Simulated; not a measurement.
Converging the plane-wave cutoff: Li2S (I4mm, 3 atoms in the cell)

```
CELL_PARAMETERS angstrom
      0.00000     2.84570     2.84570
      2.84570     0.00000     2.84570
      2.84570     2.84570     0.00000
ATOMIC_POSITIONS crystal
  Li 0.25000 0.25000 0.25000
  Li 0.75000 0.75000 0.75000
  S  0.00878 0.00878 0.99122
```

Method of the run: LDA (PW92), default PAW files made with PBE (plane waves).

Base settings: basis.ecutwfc = 420 eV; kpoints.mp_grid.grid = 8 8 8; hamiltonian.xc = lda; hamiltonian.pseudopotentials = {kind: paw} (the program's default PAW files); scf.occupations.method = fermi_dirac; scf.occupations.width = 0.01 eV.

The second cell is the first with its lattice scaled by 0.98.

The mesh stays at the base's, so the ladder's end is converged at best in this setting alone.

The first pressure column holds the program's estimate of the finite-basis (Pulay) stress, which hides part of the cutoff error; the other is without it.

Only quantities that move along the ladder and can be compared are tabulated.

The count of work is k-points × plane waves × bands × iterations; it is no time. 

The starting cell has typed, rounded lattice constants, without a prior relaxation at this level. Its lattice was rescaled by up to half a per cent. One atom was moved a little off its site on purpose.

```tsv
basis.ecutwfc	free energy less the last step's (meV/atom)	energy of the compressed cell less the first (meV/atom)	pressure (GPa)	pressure without the Pulay estimate (GPa)	largest difference of a force vector from the last step's (eV/Å)	count of work / last
145 eV	1408.40	-0.32	-3.88	-44.69	0.022	0.050
170 eV	665.08	-3.25	-2.98	-27.40	0.028	0.077
190 eV	352.12	-7.87	-2.33	-17.82	0.016	0.084
210 eV	178.65	-9.98	-2.41	-11.42	0.004	0.098
230 eV	89.05	-8.68	-2.46	-7.57	0.003	0.10
250 eV	42.06	-7.88	-2.54	-5.27	0.005	0.12
295 eV	7.77	-8.45	-2.65	-3.25	0.001	0.16
335 eV	1.74	-8.35	-2.64	-2.78	0.000	0.19
380 eV	0.61	-8.35	-2.64	-2.65	0.000	0.22
420 eV	0.48	-8.36	-2.64	-2.64	0.000	0.26
460 eV	0.39	-8.36	-2.64	-2.65	0.000	0.31
505 eV	0.27	-8.36	-2.64	-2.65	0.000	0.37
565 eV	0.17	-8.36	-2.64	-2.64	0.000	0.42
630 eV	0.12	-8.36	-2.64	-2.64	0.000	0.48
735 eV	0.08	-8.36	-2.64	-2.64	0.000	0.62
840 eV	0.04	-8.36	-2.64	-2.64	0.000	0.78
1010 eV	0.00	-8.36	-2.64	-2.64	0.000	1.0
```

Coarsest basis.ecutwfc that holds the pressure without the Pulay estimate within 0.1 GPa of the last step, with all finer ones: 380 eV, at 0.22 of the last step's count of work; the step before is off by 0.14 GPa.

Coarsest basis.ecutwfc that holds the pressure within 1 GPa of the last step, with all finer ones: 170 eV, at 0.077 of the last step's count of work; the step before is off by 1.2 GPa.

Coarsest basis.ecutwfc that holds the free energy within 1 meV/atom of the last step, with all finer ones: 380 eV, at 0.22 of the last step's count of work; the step before is off by 1.7 meV/atom.

The energy difference between the two cells stays within 1 meV/atom of the last step's from 230 eV on, the total only from 380 eV on: much of the error is common to both cells and cancels.

At the lowest cutoff the pressure without the Pulay estimate lies 42.1 GPa under the last step's, the usual sign of Pulay stress in an incomplete plane-wave basis.

Keys are those of the program.
